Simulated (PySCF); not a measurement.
Gas-phase reaction: Sb + 3 HBr ⇌ SbBr3 + 3 H

Computed with PySCF (xtb for GFN2) and rigid-rotor harmonic-oscillator thermochemistry at 1 bar. † marks an energy on the PBE0/def2-TZVP geometry and frequencies; other levels use their own. CCSD(T) freezes the core. Open shells (unrestricted): Sb (multiplicity 4), H (multiplicity 2); the rest are closed-shell singlets. GFN2 has no spin-polarisation term. Sb: scalar-relativistic def2 core potential, no spin-orbit coupling. Br: all electrons, no relativistic terms. CCSD(T) isn't extrapolated to the basis-set limit; its ΔH°(298 K) is 389.9 kJ in def2-SVP and 350.9 kJ in def2-TZVPP. The harmonic model lacks anharmonicity and excited electronic states, which grow with temperature; levels with a mode under 35 cm⁻¹ are left out. Soft modes under 120 cm⁻¹ make the harmonic entropy rough for SbBr3.

ΔH° and ΔS° at 298 K: CCSD(T)/def2-SVP† 390 kJ, -57 J/K; CCSD(T)/def2-TZVPP† 351 kJ, -57 J/K; GFN2-xTB 277 kJ, -49 J/K.

Task: With the heat capacities included, give log10 K (1 bar) at 500, 800, 1000, 1200, 1600 K from CCSD(T)/def2-SVP†, CCSD(T)/def2-TZVPP†, GFN2-xTB.

Result: 
```csv
T (K),CCSD(T)/def2-SVP†,CCSD(T)/def2-TZVPP†,GFN2-xTB
500,-43.5,-39.4,-31.4
800,-27.8,-25.2,-20.0
1000,-22.4,-20.4,-16.2
1200,-18.8,-17.1,-13.5
1600,-14.2,-12.9,-10.1
```
